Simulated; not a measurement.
Input and output of a self-consistent single point for CaS (Fm-3m, 2 atoms in the cell) (unnamed code).

Method: PBEsol, default PAW files made with PBE (plane waves; the unnamed code).

```xyz
2
Lattice="0.0000 2.8365 2.8365 2.8365 0.0000 2.8365 2.8365 2.8365 0.0000" Properties=species:S:1:pos:R:3 pbc="T T T"
Ca     0.0000     0.0000     0.0000
S      2.8365     2.8365     2.8365
```

Reference input (self-consistent single point, DFT, PBEsol, plane waves, default PAW files made with PBE): basis.ecutwfc = 420 eV; kpoints.mp_grid.grid = 8 8 8; hamiltonian.xc = pbesol; hamiltonian.pseudopotentials = {kind: paw} (the program's default PAW files); scf.occupations.method = fermi_dirac; scf.occupations.width = 0.01 eV. This run's input differs from it in these lines:

Input for the unnamed code:
```diff
@@ -9,3 +9,3 @@
 basis:
-  ecutwfc: 420.0
+  ecutwfc: 170.0
 kpoints:
```

Output, abridged:

```
SCF iter   1: F=—  HF=-2678.460790 eV  |F-HF|=—  |Δ(HF+E_count)|=         —  Δρ=5.17e-2  dr2=5.29e-1  ethr=1.77e-3  ⟨swp⟩=7.4  Hψ=2386  notcnv=0
all-band conjugate gradients solve this SCF's bands
preconditioner: auto → none
SCF iter   2: F=—  HF=-2678.199879 eV  |F-HF|=—  |Δ(HF+E_count)|=   2.61e-1  Δρ=1.92e-2  dr2=5.04e-2  ethr=1.77e-3  ⟨swp⟩=2.0  Hψ=928  notcnv=0
SCF iter   3: F=—  HF=-2678.182354 eV  |F-HF|=—  |Δ(HF+E_count)|=   1.75e-2  Δρ=3.87e-3  dr2=3.13e-3  ethr=3.15e-4  ⟨swp⟩=2.0  Hψ=694  notcnv=0
SCF iter   4: F=—  HF=-2678.182159 eV  |F-HF|=—  |Δ(HF+E_count)|=   1.95e-4  Δρ=1.28e-3  dr2=3.97e-4  ethr=1.96e-5  ⟨swp⟩=2.0  Hψ=576  notcnv=0
SCF iter   5: F=—  HF=-2678.182128 eV  |F-HF|=—  |Δ(HF+E_count)|=   3.04e-5  Δρ=1.52e-4  dr2=5.36e-6  ethr=2.48e-6  ⟨swp⟩=2.1  Hψ=556  notcnv=0
SCF iter   6: F=—  HF=-2678.182073 eV  |F-HF|=—  |Δ(HF+E_count)|=   5.57e-5  Δρ=1.10e-5  dr2=3.34e-8  ethr=6.25e-10  ⟨swp⟩=4.0  Hψ=1776  notcnv=0
SCF iter   7: F=-2678.182073 eV  HF=-2678.182073 eV  |F-HF|=5.32e-11  |Δ(HF+E_count)|=  5.63e-10  Δρ=1.04e-6  dr2=3.20e-10  ethr=2.09e-10  ⟨swp⟩=1.6  Hψ=1097  notcnv=0
SCF 1 converged in 7 iterations: F = -2678.182073 eV  dr2 = 3.20e-10
Free energy (F): -2678.182073 eV
Internal energy: -2678.182073 eV  (E = F + TS)
E sigma→0 (E₀):  -2678.182073 eV
Fermi energy:    7.409338 eV
--- Forces (eV/Å), atoms counted from 1 ---
  atom   1  Ca    -0.00000000     0.00000000     0.00000000
  atom   2  S      0.00000000     0.00000000     0.00000000
--- Stress (GPa, compression-positive) ---
        2.130808       0.000000       0.000000
        0.000000       2.130808      -0.000000
        0.000000       0.000000       2.130808
  P = ⅓ Tr σ = 2.1308 GPa (21.308 kbar)
  The stress holds the Pulay correction. Without it, at fixed plane waves, as pw.x and ABINIT print it: P = -64.3728 GPa
```

The run converged in 7 iterations. Against the reference run the free energy rises by 2.43 eV/atom, the pressure goes from -1.25 to 2.13 GPa and the gap on the mesh goes from 2.211 to 2.559 eV.

The starting cell has typed, rounded lattice constants, without a prior relaxation at this level. Its lattice was rescaled by up to half a per cent. The unnamed code's pressure includes its estimate of the finite-basis (Pulay) stress. Without the estimate this run gives -64.37 GPa. The cutoff lies below the one recommended for these files.
